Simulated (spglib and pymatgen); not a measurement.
An unreduced description of a crystal follows.

```xyz
10
Lattice="4.3850 4.3850 0.0000 0.0000 -4.3850 4.3850 8.7700 0.0000 0.0000" Properties=species:S:1:pos:R:3 pbc="T T T"
Cr     5.8146     2.4809     1.6987
F      5.8146     0.5731     1.6987
F     12.6768     2.4809     1.6987
F      7.7224     2.4809     1.6987
F     10.1996     0.0037     1.6987
F     10.1996    -1.9041     3.6065
F      5.8146    -1.9041     4.1759
K     10.1996     2.4809     1.6987
Rb    12.3921     0.2884     3.8912
Rb     8.0071     0.2884     3.8912
```

Problem. Reduce this cell to its standard setting and name the space group.

Solution. Cubic, point group m-3m, Pearson symbol cF40; the primitive cell holds 10 atoms. Sites, in one of the equivalent choices of origin:

Space group Fm-3m (No. 225); a = b = c = 8.770 Å, α = β = γ = 90.00°

```
atom  site  symmetry       x       y       z
----  ----  --------  ------  ------  ------
K       4b      m-3m  0.5000  0.5000  0.5000
Rb      8c      -43m  0.2500  0.2500  0.2500
Cr      4a      m-3m  0.0000  0.0000  0.0000
F      24e      4m.m  0.0000  0.0000  0.2175
```

Structure: Materials Project mp-556264, relaxed with DFT. Worked out with spglib and pymatgen to 0.01 Å.
